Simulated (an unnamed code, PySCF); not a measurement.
Some isomers of C3H13NSi2, singlet:

A. CN(C)[SiH2]C[SiH3]
B. CC(C)N([SiH3])[SiH3]
C. C[SiH2][SiH2]N(C)C
D. C[SiH2]N[SiH](C)C

Quantity: relative energy (0 K, with B3LYP-D3(BJ) harmonic zero-point energies), kcal/mol. Structures are relaxed separately at B3LYP-D3(BJ)/def2-TZVP in the unnamed code, one conformer each, not searched for the lowest. Frequencies are from the unnamed code or PySCF. Cores are frozen in the correlated levels unless marked. Spin-orbit coupling is left out. Non-relativistic. CBS(X,Y): correlation extrapolated as X^-3; Hartree-Fock from the larger set. [CCSD(T)-MP2]/basis is that difference in the basis named. Values are relative to the lowest entry of each level; other isomers of the formula, not listed, may lie lower.

Problem. Rank them by relative energy at RI-MP2/CBS(aug-cc-pV(T+d)Z,aug-cc-pV(Q+d)Z)+[CCSD(T)-MP2]/aug-cc-pV(T+d)Z (unnamed code), lowest first.

Solution. D (0.0 kcal/mol), B (39.0 kcal/mol), A (50.7 kcal/mol), C (54.9 kcal/mol)
